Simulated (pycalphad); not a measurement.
An equivalent pycalphad script:

```python
from pycalphad import Database, equilibrium, calculate, variables as v
import numpy as np
db = Database('COST507.tdb')
comps = ['CU', 'MG', 'VA']
phases = ['CUMG2', 'FCC_A1', 'HCP_A3', 'LAVES_C15', 'LIQUID']
eq = equilibrium(db, comps, phases, {v.X('MG'): 0.84, v.T: np.arange(1600, 349, -50), v.P: 101325, v.N: 1}, output=['HM', 'SM'])
```

Source of the numbers: pycalphad with the COST 507 light-alloy database (1999); pressure 1 atm. No gas phase is included, though pure Mg would boil below 1600 K. The data set is of 1999 and partly superseded. Phase fractions are per mole of atoms. Diffusion is slow at the low end, where real alloys seldom reach equilibrium.

Results at three of the temperatures:

```
T = 1300.00 K, P = 101325 Pa, N = 1 mol of atoms
G = -78689 J/mol, H = 35198 J/mol, S = 87.61 J/(mol K)  (SER reference)
chemical potentials (J/mol): Cu -105957, Mg -73495
phase             fraction      x(Cu)      x(Mg)
LIQUID              1.0000     0.1600     0.8400
```

```
T = 750.00 K, P = 101325 Pa, N = 1 mol of atoms
G = -35213 J/mol, H = 7730 J/mol, S = 57.26 J/(mol K)  (SER reference)
chemical potentials (J/mol): Cu -58212, Mg -30833
phase             fraction      x(Cu)      x(Mg)
HCP_A3              0.5207    0.00044     0.9996
CUMG2               0.4793     0.3333     0.6667
```

```
T = 650.00 K, P = 101325 Pa, N = 1 mol of atoms
G = -29692 J/mol, H = 4826 J/mol, S = 53.10 J/(mol K)  (SER reference)
chemical potentials (J/mol): Cu -52882, Mg -25275
phase             fraction      x(Cu)      x(Mg)
HCP_A3              0.5202   0.000122     0.9999
CUMG2               0.4798     0.3333     0.6667
```

Changes of the phase set, refined by bisection:

```
T (K)  phases above  phases below
-----  ------------  ------------
761.6        liquid  hcp + liquid
759.7  hcp + liquid   CUMG2 + hcp
```

Database names, with the compositions (at.%) that they take in these runs: CUMG2: Mg 67 Cu 33. HCP_A3 is hcp.
